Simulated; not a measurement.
# Mo2NOF MXene monolayer in a perpendicular field

Aim: how the Mo2NOF MXene monolayer screens a field along its normal, and what the field does to its bands. A positive field points along +c.

Main program and level: unnamed code; plane-wave DFT, PBE-D3(BJ), built-in PAW (set soft_1); PAW set soft_1.

## (1) The structure

The cell holds 5 atoms: 1 F, 2 Mo, 1 N and 1 O. Its edges and angles: a = 2.953 Å, b = 2.953 Å, c = 39.820 Å, α = 90.0°, β = 90.0°, γ = 120.0°. Vacuum lies along c.

## (2) Relaxation

The starting cell is a guess, so the in-plane lattice and the atoms are relaxed first, with the slab cut off from its images along the normal.

input.yaml reads:

```yaml
crystal:
  lattice:
    - [2.953236, 0.0, 0.0]
    - [-1.476618, 2.5575773994, 0.0]
    - [0.0, 0.0, 39.8199344235]
  atoms:
    - { symbol: F, position: [0.3333333333, 0.6666666667, 0.4445009831] }
    - { symbol: Mo, position: [0.6666666667, 0.3333333333, 0.468572009] }
    - { symbol: "N", position: [0.0, 0.0, 0.4978354486] }
    - { symbol: Mo, position: [0.3333333333, 0.6666666667, 0.5270988882] }
    - { symbol: O, position: [0.6666666667, 0.3333333333, 0.5554990169] }
  periodic: [true, true, false]
kpoints:
  mp_grid: { grid: [12, 12, 1] }
hamiltonian:
  xc: pbe
  dispersion: d3bj
  pseudopotentials: { kind: paw, paw: { folder: soft_1 } }
scf:
  occupations: { method: fermi_dirac, width: 0.05 }
  convergence: { dr2_threshold: 1.0e-09 }
relax:
  f_tol: 0.004
  max_steps: 90
  cell: {}
output:
  write_potential: true
  write_density: true
  volumetric_format: npy
```

Run with:

```
$ dft run input.yaml --threads 2 --pin off --max-ram 3072MiB --backend cpu --events-out ev --progress --plain --runs-dir out
```

The runs that follow: atoms held, field 0; atoms held, field 0.1 V/Å; atoms held, field -0.1 V/Å; response, atoms held. Settings of the main run: cutoff 420 eV, 18×18×1 k-mesh, smearing width 0.02585 eV, 1 layers, stack Mo2NOF MXene monolayer, PAW set soft 1.

What does the calculation give for the step between the vacuum levels; and equivalent conductor thickness, atoms held?

The induced dipole equals that of a perfect conductor 6.46 Å thick, while the outer atoms lie 5.70 Å apart. The two faces differ: the vacuum level above lies 1.31 eV higher than the one below. There is no gap over 0.03 eV, with or without the field.

| Property | Result |
| --- | --- |
| gap without field | none |
| work function, upper face | 7.15 eV |
| step between the vacuum levels | 1.31 eV |
| equivalent conductor thickness, atoms held | 6.46 Å |

The main runs have no spin polarisation; a magnetic state could lie lower and would change these results. Spin-orbit coupling is left out, which matters for the bands of elements this heavy. The MXene's terminations sit over the metal atoms of its far layer; the site over carbon or nitrogen, which some compounds prefer, was not run.

Wall times in the study that this comes from, which may hold more runs than are used here (PBE-D3(BJ), Mo2NOF, 5 atoms, cutoff 420 eV), all on 2 threads of Arm Neoverse V2, shared host:

| run | k-mesh | runs | wall time |
| --- | --- | --- | --- |
| cell relaxation | 12×12×1 | 1 | 1.8 min |
| SCF, bands and DOS | 18×18×1 | 1 | 20 s |
| SCF and bands | 18×18×1 | 2 | 19 to 21 s each |

[Logs are printed without paths, hosts, clocks, repeated set-up lines and the standing remarks that a program may print on its own settings, such as how far it seeks lower states.]

[Hosts, paths, dates, database ids (printed as entryN), source tags and the programs' standing remarks are cut or masked in the printed files.]

[Maps of the electrostatic potential energy from the program leave out the sawtooth potential of an applied field or a dipole correction, so their vacuum need not be flat; planar profiles and work functions include it.]
